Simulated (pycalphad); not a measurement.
All values are pycalphad results on the COST 507 light-alloy database (1999) (1 atm), not direct measurements. No gas phase is included, though pure Al would boil below 2777 °C. These are 1990s assessments: newer ones move some temperatures and phases. Diffusion is slow at the low end, where real alloys seldom reach equilibrium.

# Ta-2.08Al (at.%): equilibrium cooling sequence

```csv
T (°C),phases above,phases below
2715.1,BCC_A2 + LIQUID,BCC_A2
897.8,BCC_A2,BCC_A2 + SIGMA
```

Changes were sought between steps of 100 K, so a narrower field can be missed. At the top of the range, 2777 °C, the alloy is not yet fully liquid: it holds BCC_A2 + LIQUID.

Database names, with the compositions (at.%) that they take in these runs: SIGMA: Ta 73 Al 27. BCC_A2 is bcc.
